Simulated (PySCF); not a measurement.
Zero-point energy (kcal/mol) of eight boron compounds: PBE-D3(BJ) beside B3LYP-D3(BJ), computed with PySCF for isolated molecules in the bases named; differences from unrounded values. The eight are the first of their class met in an unordered collection, after screening for sound electronic states; none was chosen by its value. Each level has its own optimised geometry.

```
molecule                                                                                                                          basis  B3LYP-D3(BJ)  PBE-D3(BJ)  difference
-----------------------------------------------------------------------------------------------------------------------------  --------  ------------  ----------  ----------
B(Me)2(PH2) (C₂H₈BP), SMILES CB(C)P                                                                                            def2-SVP         59.01       57.49       -1.51
B(Cl)(OMe)(NH2) (CH₅BClNO), SMILES COB(N)Cl                                                                                    def2-SVP         47.06       45.80       -1.26
B(F)(Me)2(NH3) (C2H9BFN), SMILES CB(C)F.N (of its parts, which are bonded in the computed structure), neutral, multiplicity 1  def2-SVP         74.93       73.12       -1.81
B(Cl)(Br)(Et) (C2H5BBrCl), SMILES CCB(Cl)Br                                                                                    def2-SVP         44.50       43.39       -1.12
B(H)(Me)2(PH3) (C2H10BP), SMILES CBC.P (of its parts, which are bonded in the computed structure), neutral, multiplicity 1     def2-SVP         71.07       69.33       -1.73
CH₆AsBO, SMILES COB[AsH2]                                                                                                      def2-SVP         44.51       43.29       -1.22
B(CF3)(Cl)(H) (CHBClF3), SMILES ClBC(F)(F)F                                                                                    def2-SVP         17.80       17.19       -0.60
B(H)(NCO)(OMe) (C2H4BNO2), SMILES COBN=C=O                                                                                     def2-SVP         43.62       42.39       -1.23
```

PBE-D3(BJ) lies below B3LYP-D3(BJ) in 8 and above it in 0 of the eight; the mean signed difference is -1.31 and the largest -1.81 kcal/mol.
